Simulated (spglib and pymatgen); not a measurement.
```cif
data_Os3Ta
_chemical_formula_sum 'Ta1 Os3'
_space_group_name_H-M_alt 'Pm-3m'
_space_group_IT_number 221
_space_group_name_Hall '-P 4 2 3'
_cell_length_a 3.91497
_cell_length_b 3.91497
_cell_length_c 3.91497
_cell_angle_alpha 90.000
_cell_angle_beta 90.000
_cell_angle_gamma 90.000
loop_
_atom_site_label
_atom_site_type_symbol
_atom_site_symmetry_multiplicity
_atom_site_Wyckoff_symbol
_atom_site_fract_x
_atom_site_fract_y
_atom_site_fract_z
_atom_site_occupancy
Ta1 Ta 1 a 0.00000 0.00000 0.00000 1
Os1 Os 3 c 0.00000 0.50000 0.50000 1
```

Problem. List the strongest reflections for neutron radiation (λ = 1.5401 Å).

Solution. Simulated powder pattern, neutron, λ = 1.5401 Å (kinematic, ideal powder, no thermal factors, coherent scattering alone; the 30 strongest lines at most, above 1 %, up to 2θ = 90°):

```
2θ (°)  I/Imax (%)          hkl
------  ----------  -----------
22.69          2.0        (100)
32.30          2.0        (110)
39.84           99        (111)
46.33           57        (200)
52.18          1.8        (210)
57.61          1.5        (211)
67.61           63        (220)
72.33          1.4  (221)+(300)
76.92          1.0        (310)
81.44          100        (311)
85.90           32        (222)
```

Coordinates from mp-1187243 of the Materials Project (computed, not measured). (spglib and pymatgen; tolerance 0.01 Å.)
